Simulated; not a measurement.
# Ba2Ge (model cell, started as cuprite): a soft mode frozen in, part 2 of 2

Which phase does Ba2Ge (model cell, started as cuprite) fall into along its unstable mode, and how much energy does it gain?

DFT PBEsol, scalar-relativistic, plane waves, PAW.

So far, highest frequency on the path or at a solved wavevector (cm⁻¹): step 2 (the dispersion) 155. Also lowest frequency on the path (cm⁻¹): step 2 -62.0.

The structure was built from a prototype and need not be the compound's stable phase.

### Step 5. Energy along the mode, all amplitudes (two of the runs are shown above)

An imaginary frequency means negative curvature, so the energy should fall and then rise again as anharmonic terms take over.

This step gave:

| Item | Value |
| --- | --- |
| depth at the lowest point sampled | 69.89 meV/atom |
| largest atomic shift at that point | 0.6 Å |

The energy from the parent by largest atomic shift:

```
largest atomic shift (Å)  energy from the parent (meV/atom)
                   0.000                                  0
                   0.040                             -0.468
                   0.080                              -1.86
                   0.140                              -5.60
                   0.220                              -13.3
                   0.320                              -26.3
                   0.450                              -46.4
                   0.600                              -69.9
```

Displacement at unit largest shift by atom:

| atom | x (Å) | y (Å) | z (Å) | size |
| --- | --- | --- | --- | --- |
| Ge1 | 0.000 | 0.000 | 0.000 | 0.000 |
| Ge2 | 0.000 | 0.000 | 0.000 | 0.000 |
| Ge3 | 0.000 | 0.000 | 0.000 | 0.000 |
| Ge4 | 0.000 | 0.000 | 0.000 | 0.000 |
| Ba5 | 0.408 | -0.816 | 0.408 | 0.999 |
| Ba6 | -0.408 | 0.816 | -0.408 | 0.999 |
| Ba7 | -0.408 | 0.816 | 0.408 | 0.999 |
| Ba8 | 0.408 | -0.816 | -0.408 | 0.999 |
| Ba9 | -0.408 | -0.816 | -0.408 | 0.999 |
| Ba10 | 0.408 | 0.816 | 0.408 | 0.999 |
| Ba11 | 0.408 | 0.816 | -0.408 | 0.999 |
| Ba12 | -0.408 | -0.816 | 0.408 | 0.999 |

The lowest of the steps tried is the last one, at 0.6 Å, 69.9 meV/atom below the parent; the bottom of the well need not coincide with a step.

### Step 6. Relaxation from the frozen mode

Starting from the lowest point found, all atoms and the cell are let go, so that strain and other modes of the same symmetry can join in.

File input.yaml:

```yaml
crystal:
  lattice:
    - [7.1039125546, 7.1039125546, 0.0]
    - [7.1039125546, 0.0, 7.1039125546]
    - [7.1039125546, 0.0, -7.1039125546]
  atoms:
    - { symbol: Ge, position: [0.0, 0.0, 0.0] }
    - { symbol: Ge, position: [0.0, 0.5, 0.5] }
    - { symbol: Ge, position: [0.5, 0.25, 0.75] }
    - { symbol: Ge, position: [0.5, 0.75, 0.25] }
    - { symbol: Ba, position: [0.1810382913, 0.1939617087, 0.9094808544] }
    - { symbol: Ba, position: [0.3189617087, 0.5560382913, 0.3405191456] }
    - { symbol: Ba, position: [0.8189617087, 0.0905191456, 0.8060382913] }
    - { symbol: Ba, position: [0.6810382913, 0.6594808544, 0.4439617087] }
    - { symbol: Ba, position: [0.1810382913, 0.625, 0.9094808544] }
    - { symbol: Ba, position: [0.3189617087, 0.125, 0.3405191456] }
    - { symbol: Ba, position: [0.8189617087, 0.0905191456, 0.375] }
    - { symbol: Ba, position: [0.6810382913, 0.6594808544, 0.875] }
kpoints:
  mp_grid: { grid: [6, 6, 6] }
hamiltonian:
  xc: pbesol
scf:
  occupations: { method: methfessel_paxton, width: 0.2 }
output:
  forces: true
  stress: true
  eigenvalues: true
  write_density: true
  write_potential: true
  elf: true
  volumetric_format: npy
relax:
  adjacent_minimum: "off"
  f_tol: 0.002
  max_steps: 120
  cell: { stress_tol: 0.03 }
```

Launch:

```console
$ dft run input.yaml --threads 8 --pin off --max-ram 14336MiB --backend cpu --events-out ev --progress --plain --runs-dir out
```

Numbers of over 12 decimals in the logs are rounded to 6 here.

Output:

```text
[...]
Crystal: 12 atoms, lattice volume = 717.006 Å³
Basis set: ecut = 420 eV, 14067 PW (Γ), exchange–correlation on 144×144×144 points (8 copies of the dense FFT grid, shifted against one another)
Bands: 82, of which v1, the nominal top of the filled ones, is band 68 counted from 1 (67 counted from 0)
Symmetry: 16 space group operations
[...]
k-points: 30 of 216
[...]
SCF iter   1: F=—  HF=-63914.182141 eV  |F-HF|=—  |Δ(HF+E_count)|=         —  Δρ=2.06e-3  dr2=7.27e-2  ethr=1.77e-3  ⟨swp⟩=9.8  Hψ=11429  notcnv=0
[...]
SCF iter  10: F=-63914.172480 eV  HF=-63914.172480 eV  |F-HF|=6.33e-9  |Δ(HF+E_count)|=   2.70e-9  S|Δr|=    0.00e0  Δρ=1.12e-6  dr2=2.14e-8  ethr=7.35e-11  ⟨swp⟩=17.5  Hψ=19966  notcnv=0
SCF 1 converged in 10 iterations: F = -63914.172480 eV  dr2 = 2.14e-8
[...]
relax step   1: F+E_penalty+E_count = -63914.17248027 eV  Δ(F+E_penalty+E_count) = +0.000e0 eV  max|allowed force component| = 1.962e-1 eV/Å  Δτ_max = 0.0000 Å  P = -0.899 GPa  Ω = 717.006 Å³  (10 SCF iters, dr2 threshold 1.00e-7 eV, accepted)
Crystal: 12 atoms, lattice volume = 674.807 Å³
Basis set: ecut = 420 eV, 13275 PW (Γ), exchange–correlation on 144×144×144 points (8 copies of the dense FFT grid, shifted against one another)
[...]
SCF iter   9: F=-63914.745214 eV  HF=-63914.745215 eV  |F-HF|=1.25e-7  |Δ(HF+E_count)|=   1.32e-7  S|Δr|=    0.00e0  Δρ=4.00e-6  dr2=4.09e-7  ethr=8.82e-10  ⟨swp⟩=10.4  Hψ=18303  notcnv=0
SCF 2 converged in 9 iterations: F = -63914.745214 eV  dr2 = 4.09e-7
relax step   2: F+E_penalty+E_count = -63914.74521444 eV  Δ(F+E_penalty+E_count) = -5.727e-1 eV  max|allowed force component| = 2.330e-1 eV/Å  Δτ_max = 0.1950 Å  P = -0.636 GPa  Ω = 674.807 Å³  energy of the carried Pulay correction = +8.421e-4 eV  (9 SCF iters, dr2 threshold 1.20e-6 eV, accepted)
Crystal: 12 atoms, lattice volume = 637.677 Å³
Basis set: ecut = 420 eV, 12419 PW (Γ), exchange–correlation on 144×144×144 points (8 copies of the dense FFT grid, shifted against one another)
[...]
SCF iter   9: F=-63915.301236 eV  HF=-63915.301236 eV  |F-HF|=7.83e-7  |Δ(HF+E_count)|=   1.35e-6  S|Δr|=    0.00e0  Δρ=5.92e-6  dr2=1.03e-6  ethr=8.82e-10  ⟨swp⟩=14.3  Hψ=25645  notcnv=0
SCF 3 converged in 9 iterations: F = -63915.301236 eV  dr2 = 1.03e-6
relax step   3: F+E_penalty+E_count = -63915.30123563 eV  Δ(F+E_penalty+E_count) = -5.560e-1 eV  max|allowed force component| = 2.343e-1 eV/Å  Δτ_max = 0.1952 Å  P = -0.348 GPa  Ω = 637.677 Å³  energy of the carried Pulay correction = +1.627e-3 eV  (9 SCF iters, dr2 threshold 1.20e-6 eV, accepted)
[... from here on, the SCF cycles and remarks between the steps are left out ...]
relax step   4: F+E_penalty+E_count = -63915.90741623 eV  Δ(F+E_penalty+E_count) = -6.062e-1 eV  max|allowed force component| = 2.974e-1 eV/Å  Δτ_max = 0.1951 Å  P = -0.219 GPa  Ω = 610.076 Å³  energy of the carried Pulay correction = +2.238e-3 eV  (9 SCF iters, dr2 threshold 1.20e-6 eV, accepted)
relax step   5: F+E_penalty+E_count = -63916.55205905 eV  Δ(F+E_penalty+E_count) = -6.446e-1 eV  max|allowed force component| = 3.240e-1 eV/Å  Δτ_max = 0.1952 Å  P = -0.218 GPa  Ω = 587.852 Å³  energy of the carried Pulay correction = +2.750e-3 eV  (9 SCF iters, dr2 threshold 1.20e-6 eV, accepted)
relax step   6: F+E_penalty+E_count = -63916.96923829 eV  Δ(F+E_penalty+E_count) = -4.172e-1 eV  max|allowed force component| = 1.771e-1 eV/Å  Δτ_max = 0.1951 Å  P = +0.071 GPa  Ω = 566.972 Å³  energy of the carried Pulay correction = +3.246e-3 eV  (9 SCF iters, dr2 threshold 1.20e-6 eV, accepted)
relax step   7: F+E_penalty+E_count = -63916.69042146 eV  Δ(F+E_penalty+E_count) = +2.788e-1 eV  max|allowed force component| = 4.491e-1 eV/Å  Δτ_max = 0.1902 Å  P = +0.845 GPa  Ω = 545.651 Å³  energy of the carried Pulay correction = +3.771e-3 eV  (9 SCF iters, dr2 threshold 1.20e-6 eV, rejected (line search))
relax step   8: F+E_penalty+E_count = -63917.00541797 eV  Δ(F+E_penalty+E_count) = -3.618e-2 eV  max|allowed force component| = 2.397e-2 eV/Å  Δτ_max = 0.0492 Å  P = -0.494 GPa  Ω = 586.117 Å³  energy of the carried Pulay correction = +2.790e-3 eV  (15 SCF iters, accepted)
relax step   9: F+E_penalty+E_count = -63917.01383896 eV  Δ(F+E_penalty+E_count) = -8.421e-3 eV  max|allowed force component| = 9.280e-2 eV/Å  Δτ_max = 0.0418 Å  P = +0.262 GPa  Ω = 556.298 Å³  energy of the carried Pulay correction = +3.507e-3 eV  (9 SCF iters, dr2 threshold 6.12e-7 eV, accepted)
relax step  10: F+E_penalty+E_count = -63917.03500733 eV  Δ(F+E_penalty+E_count) = -2.117e-2 eV  max|allowed force component| = 2.328e-3 eV/Å  Δτ_max = 0.0326 Å  P = +0.042 GPa  Ω = 566.110 Å³  energy of the carried Pulay correction = +3.267e-3 eV  (8 SCF iters, dr2 threshold 5.38e-7 eV, accepted)
relax step  11: F+E_penalty+E_count = -63917.03517665 eV  Δ(F+E_penalty+E_count) = -1.693e-4 eV  max|allowed force component| = 2.700e-3 eV/Å  Δτ_max = 0.0022 Å  P = -0.006 GPa  Ω = 567.312 Å³  energy of the carried Pulay correction = +3.238e-3 eV  (8 SCF iters, dr2 threshold 1.47e-8 eV, accepted)
relax step  12: F+E_penalty+E_count = -63917.03520430 eV  Δ(F+E_penalty+E_count) = -2.765e-5 eV  max|allowed force component| = 2.208e-3 eV/Å  Δτ_max = 0.0016 Å  P = -0.002 GPa  Ω = 567.224 Å³  energy of the carried Pulay correction = +3.240e-3 eV  (9 SCF iters, accepted)
relax step  13: F+E_penalty+E_count = -63917.03520900 eV  Δ(F+E_penalty+E_count) = -4.705e-6 eV  max|allowed force component| = 3.027e-4 eV/Å  Δτ_max = 0.0007 Å  P = +0.001 GPa  Ω = 567.235 Å³  energy of the carried Pulay correction = +3.240e-3 eV  (8 SCF iters, dr2 threshold 3.05e-10 eV, accepted)
Basis set: ecut = 420 eV, 11079 PW (Γ), exchange–correlation on 128×144×144 points (8 copies of the dense FFT grid, shifted against one another)
[...]
SCF iter   7: F=-63917.032508 eV  HF=-63917.032508 eV  |F-HF|=0.00e0  |Δ(HF+E_count)|=  5.82e-11  S|Δr|=    0.00e0  Δρ=3.76e-8  dr2=1.53e-11  ethr=1.00e-12  ⟨swp⟩=6.7  Hψ=12046  notcnv=0
SCF 14 converged in 7 iterations: F = -63917.032508 eV  dr2 = 1.53e-11
relax step  14: F+E_penalty+E_count = -63917.03250827 eV  Δ(F+E_penalty+E_count) = +2.701e-3 eV  max|allowed force component| = 3.074e-4 eV/Å  Δτ_max = 0.0000 Å  P = -0.000 GPa  Ω = 567.235 Å³  stress off target by 8.25e-4 GPa  SCF on the basis re-selected at this cell (its energy is not comparable with the rows above)  (7 SCF iters)
basis re-selected at this cell: Δ(F+E_penalty+E_count) = +2.701e-3 eV, ΔP = -0.001 GPa vs the last step (what re-selecting the basis moved, of the pressure what is left beyond the Pulay correction that the steps carried, after the strain that the cell walked since its last selection, with what the two solves' SCF thresholds leave and, on support functions, any second-order correction that the steps lacked; it is no measure of the basis error at this ecutwfc). The dense FFT grid was sized anew with the basis: this SCF ran on 64×72×72 points, the steps before it on 72×72×72, so part of this shift can come from that change (see relax.cell in the input reference). [rest of the remark cut]
SCF converged after 7 iterations
[...]
Free energy (F): -63917.032508 eV
[...]
Internal energy: -63917.059982 eV  (E = F + TS)
E sigma→0 (E₀):  -63917.039377 eV
Entropy (-TS):   0.027473 eV (2.289 meV/atom)
Fermi energy:    6.085391 eV
[...]
--- Forces (eV/Å), atoms counted from 1 ---
  atom   1  Ge    -0.00000000    -0.00000000     0.00000000
  atom   2  Ge    -0.00000000    -0.00000000     0.00000000
  atom   3  Ge     0.00000000     0.00000000     0.00000000
  atom   4  Ge     0.00000000     0.00000000    -0.00000000
  atom   5  Ba    -0.00024294    -0.00030739    -0.00024294
  atom   6  Ba     0.00024294     0.00030739     0.00024294
  atom   7  Ba     0.00024294     0.00030739    -0.00024294
  atom   8  Ba    -0.00024294    -0.00030739     0.00024294
  atom   9  Ba     0.00024294    -0.00030739     0.00024294
  atom  10  Ba    -0.00024294     0.00030739    -0.00024294
  atom  11  Ba    -0.00024294     0.00030739     0.00024294
  atom  12  Ba     0.00024294    -0.00030739    -0.00024294
  max |Σ_I F_I| component: 5.75e-18 eV/Å
--- Stress (GPa, compression-positive) ---
        0.000180      -0.000000      -0.000000
        0.000000      -0.000825      -0.000000
       -0.000000      -0.000000       0.000180
  P = ⅓ Tr σ = -0.0002 GPa (-0.002 kbar)
--- Band table (eV; the first three rows and the last of 30) ---
  k-point 0: bands = [... 64 lower, 5.5552, 5.6998, 5.6998, 5.8764, 5.8832, 6.7656, 7.0476, 7.2129, ... 10 higher]
  k-point 1: bands = [... 64 lower, 5.4790, 5.7417, 5.8384, 5.8850, 5.9511, 6.7092, 6.9855, 7.0318, ... 10 higher]
  k-point 2: bands = [... 64 lower, 5.5483, 5.7414, 5.8297, 6.0217, 6.1961, 6.5964, 6.7723, 6.8314, ... 10 higher]
  k-point 29: bands = [... 64 lower, 5.4449, 5.4449, 6.0174, 6.0174, 6.5563, 6.5563, 6.6366, 6.6366, ... 10 higher]
--- Relaxed structure (13 steps of the walk, 12 accepted, 1 SCFs on fresh bases) ---
  F+E_penalty+E_count = -63917.03250827 eV   max|allowed force component| = 3.074e-4 eV/Å   (the final SCF, on the basis selected at the relaxed cell)
  cell:  # Å, volume = 567.2355 Å³
    - [7.034848, 5.730915, 0]
    - [7.034848, 0, 7.034848]
    - [7.034848, 0, -7.034848]
  atoms:
    - { symbol: Ge, position: [-1.2883707772376729e-18, 6.033475007359478e-19, 6.841488886346455e-19] }
    - { symbol: Ge, position: [-1.2883707772376727e-18, 0.5, 0.5] }
    - { symbol: Ge, position: [0.5, 0.25, 0.75] }
    - { symbol: Ge, position: [0.5, 0.75, 0.25] }
    - { symbol: Ba, position: [0.050133, 0.299565, 0.974933] }
    - { symbol: Ba, position: [0.449867, 0.450435, 0.275067] }
    - { symbol: Ba, position: [0.949867, 0.025067, 0.700435] }
    - { symbol: Ba, position: [0.550133, 0.724933, 0.549565] }
    - { symbol: Ba, position: [0.050133, 0.650302, 0.974933] }
    - { symbol: Ba, position: [0.449867, 0.099698, 0.275067] }
    - { symbol: Ba, position: [0.949867, 0.025067, 0.349698] }
    - { symbol: Ba, position: [0.550133, 0.724933, 0.900302] }
```

Elapsed: 4.5 min, on 8 threads of Arm Neoverse V2, shared host; peak memory 3.7 GiB.

Relaxation path:

```csv
step,energy less that of the first step (eV),largest force component (eV/Å),pressure (GPa),volume (Å³)
1,0.0000,0.1962,-0.90,717.01
2,-0.5727,0.2330,-0.64,674.81
3,-1.1288,0.2343,-0.35,637.68
4,-1.7349,0.2974,-0.22,610.08
5,-2.3796,0.3240,-0.22,587.85
6,-2.7968,0.1771,0.07,566.97
7,-2.5179,0.4491,0.84,545.65
8,-2.8329,0.0240,-0.49,586.12
9,-2.8414,0.0928,0.26,556.30
10,-2.8625,0.0023,0.04,566.11
11,-2.8627,0.0027,-0.01,567.31
12,-2.8627,0.0022,0.00,567.22
13,-2.8627,0.0003,0.00,567.24
14*,-2.8600,0.0003,0.00,567.24
```

Relaxation steps marked * repeat the geometry before them on a plane-wave basis chosen anew for their cell, so energy and pressure can jump there. Relaxation step 7 was tried and not accepted.

Forces are held to the 16 operations that the run works with; a distortion that breaks them can't arise in this run.

```
     cell as run  before  after   change
           a (Å)  10.046  9.074   -9.7 %
           b (Å)  10.046  9.949   -1.0 %
           c (Å)  10.046  9.949   -1.0 %
           β (°)   60.00  56.76   -5.4 %
           γ (°)   60.00  56.76   -5.4 %
volume (Å³/atom)   59.75  47.27  -20.9 %
```

The atoms that moved most (Å, as changes of fractional coordinates times the final cell):

```
atom      dx      dy      dz  length
 Ba5   0.282  -0.750   0.282   0.850
 Ba6  -0.282   0.750  -0.282   0.850
Ba12  -0.282  -0.750   0.282   0.850
 Ba8   0.282  -0.750  -0.282   0.850
Ba10   0.282   0.750   0.282   0.850
 Ba9  -0.282  -0.750  -0.282   0.850
 Ba7  -0.282   0.750   0.282   0.850
Ba11   0.282   0.750  -0.282   0.850
```

Final coordinates:

```
Ge Ba
1.0
     7.03485    5.73092    0.00000
     7.03485    0.00000    7.03485
     7.03485    0.00000   -7.03485
Ge Ba
4 8
Direct
  0.00000 0.00000 0.00000
  0.00000 0.50000 0.50000
  0.50000 0.25000 0.75000
  0.50000 0.75000 0.25000
  0.05013 0.29957 0.97493
  0.44987 0.45043 0.27507
  0.94987 0.02507 0.70043
  0.55013 0.72493 0.54957
  0.05013 0.65030 0.97493
  0.44987 0.09970 0.27507
  0.94987 0.02507 0.34970
  0.55013 0.72493 0.90030
```

Numbers from this step:

| Item | Value |
| --- | --- |
| pressure | -1.55e-4 GPa |
| volume per atom | 47.27 Å³ |

Electrostatic potential energy in the ac plane of the conventional cell at fractional y = 0.000, with atoms of Ge and Ba within 0.2 Å of it. With pseudopotentials it is smooth inside the atoms' cores, unlike the true potential.

Values in eV, 13 rows by 16 columns, each cell a mean:
```
-22  -3   7   1 -16 -23 -10   4   5  -5 -21 -20  -3   6   2 -19
  6   7   6   5   4   5   7   7   7   7   5   4   4   5   7   7
  5  -4 -19 -18  -2   7   3 -17 -20  -2   7   2 -15 -20  -9   4
  2 -19 -37 -36 -15   5  -1 -25 -29  -7   6  -7 -34 -38 -27  -1
  6  -3 -17 -16  -1   7   8   4   3   7   8   2 -13 -19  -7   5
-11   1   6   7   7   8   8   7   7   8   8   8   7   6   4  -9
-32  -9   8  10   9   8   6   4   4   6   7   9  10   9  -2 -29
 -4   5  10  10  10   9   8   6   6   7   9  10  10  10   7  -2
  6   7   9  10  10  10   8  -1  -3   6  10  10  10   9   8   6
  4   5   7   9  10   9  -1 -28 -32  -9   8  10   9   8   6   4
  7   8   8   8   7   7   3 -10 -13   0   7   7   8   8   8   7
  4   8   8   3 -11 -17  -6   5   6  -2 -15 -14  -1   7   8   5
-28  -6   6  -7 -34 -38 -27  -1   2 -19 -37 -36 -15   5   0 -24
```
Columns run along a (9.9 Å; values clipped at the 3rd and 97th percentile), rows up along c (11.5 Å), edges of the conventional cell, whose origin can differ from the input's. Atoms in or near the plane, at fractional coordinates: Ge at (0.50, 0.75), Ge at (0.50, 0.25), Ge at (0.00, 0.50), Ge at (0.00, 0.00), Ba at (0.18, 0.72), Ba at (0.32, 0.03), Ba at (0.82, 0.72), Ba at (0.68, 0.03).

ELF in the ac plane of the conventional cell at fractional y = 0.000, with atoms of Ge and Ba within 0.2 Å of it. It is the smooth field of the valence electrons, not physical close to the nuclei.

Ten even steps from '0' (0.03) to '9' (0.85), each cell a mean:
```
0246426987995103898898325531
4566412688641111357874125654
7653200111123554321110013566
4322333101466666653112332224
1147999622664324564148998631
0499548942553001463279647971
0597105952553102463388104982
1379669942575445663279768951
5446898511577777763137987434
7653222101344444442001222467
3455310001111111111000124653
0146643210000000000012456530
0246654210000000000013566531
5677753211001111101113467765
7776542223445555543222346777
3333221235788777876432122333
0000001356765334677542100000
0000001356652001466542100000
0000001134653102465321000000
1222100001356555642100012221
6665301354335776434542014666
6676315999863333589997215776
2456328953696104884379525653
0145338820498205971059525530
```
Columns run along a (9.9 Å), rows up along c (11.5 Å), edges of the conventional cell, whose origin can differ from the input's. Atoms in or near the plane, at fractional coordinates: Ge at (0.50, 0.75), Ge at (0.50, 0.25), Ge at (0.00, 0.50), Ge at (0.00, 0.00), Ba at (0.18, 0.72), Ba at (0.32, 0.03), Ba at (0.82, 0.72), Ba at (0.68, 0.03).

Valence density in the ac plane of the conventional cell at fractional y = 0.000, with atoms of Ge and Ba within 0.2 Å of it. It is the smooth field of the valence electrons, not physical close to the nuclei.

Values in e/Å³, 13 rows by 16 columns, each cell a mean:
```
 7  1  0  0  1  1  1  0  0  0  1  1  0  0  0  4
 0  0  0  0  0  0  0  0  0  0  0  0  0  0  0  0
 0  0  1  1  0  0  0  3  6  0  0  0  1  1  1  0
 0  1  1  1  1  0  0  8 14  1  0  0  1  1  1  0
 0  0  1  1  0  0  0  0  0  0  0  0  1  1  1  0
 2  0  0  0  0  0  0  0  0  0  0  0  0  0  0  1
18  1  0  0  0  0  0  0  0  0  0  0  0  0  0 10
 1  0  0  0  0  0  0  0  0  0  0  0  0  0  0  1
 0  0  0  0  0  0  0  0  1  0  0  0  0  0  0  0
 0  0  0  0  0  0  0 10 17  1  0  0  0  0  0  0
 0  0  0  0  0  0  0  1  2  0  0  0  0  0  0  0
 0  0  0  0  1  1  0  0  0  0  1  1  0  0  0  0
13  1  0  0  1  1  1  0  0  1  1  1  1  0  0  7
```
Columns run along a (9.9 Å), rows up along c (11.5 Å), edges of the conventional cell, whose origin can differ from the input's. Atoms in or near the plane, at fractional coordinates: Ge at (0.50, 0.75), Ge at (0.50, 0.25), Ge at (0.00, 0.50), Ge at (0.00, 0.00), Ba at (0.18, 0.72), Ba at (0.32, 0.03), Ba at (0.82, 0.72), Ba at (0.68, 0.03).

The distorted start has space group I4_1/amd; the relaxation ends in I4_1/amd.

### Step 7. Summary of results

| Item | Value |
| --- | --- |
| unstable mode of the parent | q = (-0.5, -0.5, -0.5), 41i cm⁻¹ |
| depth at the lowest point sampled | 69.9 meV/atom |
| largest atomic shift at that point | 0.6 Å |
| space group reached (within 0.01 Å) | I4_1/amd |
| energy gained over the parent (first relaxation, on the mesh of the frozen mode) | 309 meV/atom |
| volume per atom, phase reached | 47.3 Å³ |

In words: Along this mode the structure falls into I4_1/amd, 309 meV/atom below the parent. At the parent's cell the well is 69.89 meV/atom deep on the steps tried, with its lowest point at a shift of 0.6 Å. That is the last step tried, so the steps alone don't bracket the bottom of the well. Relaxing atoms and cell changes the gain by +239.56 meV/atom against the lowest step (energies at zero smearing). Most of the total comes from this relaxation. The modes of the phase reached were not computed on this path. Of the 6 patterns followed to their end from this parent, this one ends 297 meV/atom above the lowest, Fm-3m. Each path keeps the symmetry of its pattern, so a lower phase may lie along a pattern not tried. With no gap, or one that is small against the smearing, the frequencies hang on the k mesh and the smearing, most of all near Kohn anomalies. The volume moved by more than a tenth on the k mesh of the start, so the energy gain is rough. Spin-orbit coupling is left out, which can matter for the heavy elements here. The starting cell was built on a prototype and not taken from a measurement, so the phase need not exist.

[Logs are printed without paths, hosts, clocks, repeated set-up lines and the standing remarks that a program may print on its own settings, such as how far it seeks lower states.]

[Hosts, paths, dates, database ids (printed as entryN), source tags and the programs' standing remarks are cut or masked in the printed files.]
